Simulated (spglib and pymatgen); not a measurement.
Film: KLuO2, R-3m, hexagonal axes (No. 166), a = b = 3.3475 Å, c = 18.4832 Å, α = β = 90.00°, γ = 120.00°.

Substrate: Al2O3, R-3c, hexagonal axes (No. 167), a = b = 4.8050 Å, c = 13.1162 Å, α = β = 90.00°, γ = 120.00°; face (001).

Question: Find a small coincidence cell for low-index faces of KLuO2 on Al2O3 (001), and its misfit.

Answer: One answer among several that fit: lattice matching after Zur and McGill, cells up to 250 Å², about 3 % in length and 1 % in angle, strain as put on the film; geometry alone, chemistry at the interface ignored.

| film face | film meshes | substrate meshes | area (Å²) | side 1 (Å) | side 2 (Å) | angle (°) | strain 1 (%) | strain 2 (%) |
|---|---|---|---|---|---|---|---|---|
| (001) | 19 | 9 | 180.0 | 14.42 | 14.42 | 60.0 | -1.2 | -1.2 |
| (100) | none | – | – | – | – | – | – | – |
| (110) | none | – | – | – | – | – | – | – |
| (012) | none | – | – | – | – | – | – | – |

Al2O3: Coordinates from mp-1143 of the Materials Project (computed, not measured).

The structure is the DFT-relaxed one (GGA, GGA+U or r2SCAN) of Materials Project entry mp-1178135. Analysis: spglib and pymatgen, 0.01 Å.
